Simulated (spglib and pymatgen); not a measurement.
Space group Cm (No. 8); a = 8.185 Å, b = 13.910 Å, c = 5.645 Å, α = γ = 90.00°, β = 111.82°

```
atom  site  symmetry       x       y       z
----  ----  --------  ------  ------  ------
Na      4b         1  0.0966  0.3624  0.6007
Na      4b         1  0.1541  0.1105  0.6363
Na      2a         m  0.4810  0.0000  0.9102
Na      4b         1  0.4226  0.2803  0.8558
Na      2a         m  0.4098  0.5000  0.8515
Cu      4b         1  0.2816  0.3009  0.2487
Cu      4b         1  0.2722  0.0995  0.2195
Cu      2a         m  0.3043  0.5000  0.2788
O       4b         1  0.3207  0.2001  0.4717
O       2a         m  0.3460  0.0000  0.4744
O       4b         1  0.2445  0.4010  0.0207
O       4b         1  0.2205  0.2091  0.9935
O       2a         m  0.2160  0.0000  0.9678
O       4b         1  0.3466  0.3926  0.5091
```

Question: List all atoms of the conventional cell.

Answer: 46 atoms, in fractional coordinates:

| atom | x | y | z |
|---|---|---|---|
| Na | 0.0966 | 0.3624 | 0.6007 |
| Na | 0.0966 | 0.6376 | 0.6007 |
| Na | 0.5966 | 0.1376 | 0.6007 |
| Na | 0.5966 | 0.8624 | 0.6007 |
| Na | 0.1541 | 0.1105 | 0.6363 |
| Na | 0.1541 | 0.8895 | 0.6363 |
| Na | 0.6541 | 0.3895 | 0.6363 |
| Na | 0.6541 | 0.6105 | 0.6363 |
| Na | 0.4810 | 0.0000 | 0.9102 |
| Na | 0.9810 | 0.5000 | 0.9102 |
| Na | 0.4226 | 0.2803 | 0.8558 |
| Na | 0.4226 | 0.7197 | 0.8558 |
| Na | 0.9226 | 0.2197 | 0.8558 |
| Na | 0.9226 | 0.7803 | 0.8558 |
| Na | 0.4098 | 0.5000 | 0.8515 |
| Na | 0.9098 | 0.0000 | 0.8515 |
| Cu | 0.2816 | 0.3009 | 0.2487 |
| Cu | 0.2816 | 0.6991 | 0.2487 |
| Cu | 0.7816 | 0.1991 | 0.2487 |
| Cu | 0.7816 | 0.8009 | 0.2487 |
| Cu | 0.2722 | 0.0995 | 0.2195 |
| Cu | 0.2722 | 0.9005 | 0.2195 |
| Cu | 0.7722 | 0.4005 | 0.2195 |
| Cu | 0.7722 | 0.5995 | 0.2195 |
| Cu | 0.3043 | 0.5000 | 0.2788 |
| Cu | 0.8043 | 0.0000 | 0.2788 |
| O | 0.3207 | 0.2001 | 0.4717 |
| O | 0.3207 | 0.7999 | 0.4717 |
| O | 0.8207 | 0.2999 | 0.4717 |
| O | 0.8207 | 0.7001 | 0.4717 |
| O | 0.3460 | 0.0000 | 0.4744 |
| O | 0.8460 | 0.5000 | 0.4744 |
| O | 0.2445 | 0.4010 | 0.0207 |
| O | 0.2445 | 0.5990 | 0.0207 |
| O | 0.7445 | 0.0990 | 0.0207 |
| O | 0.7445 | 0.9010 | 0.0207 |
| O | 0.2205 | 0.2091 | 0.9935 |
| O | 0.2205 | 0.7909 | 0.9935 |
| O | 0.7205 | 0.2909 | 0.9935 |
| O | 0.7205 | 0.7091 | 0.9935 |
| O | 0.2160 | 0.0000 | 0.9678 |
| O | 0.7160 | 0.5000 | 0.9678 |
| O | 0.3466 | 0.3926 | 0.5091 |
| O | 0.3466 | 0.6074 | 0.5091 |
| O | 0.8466 | 0.1074 | 0.5091 |
| O | 0.8466 | 0.8926 | 0.5091 |

Structure: Materials Project mp-556538, relaxed with DFT. Analysis: spglib and pymatgen, 0.01 Å.
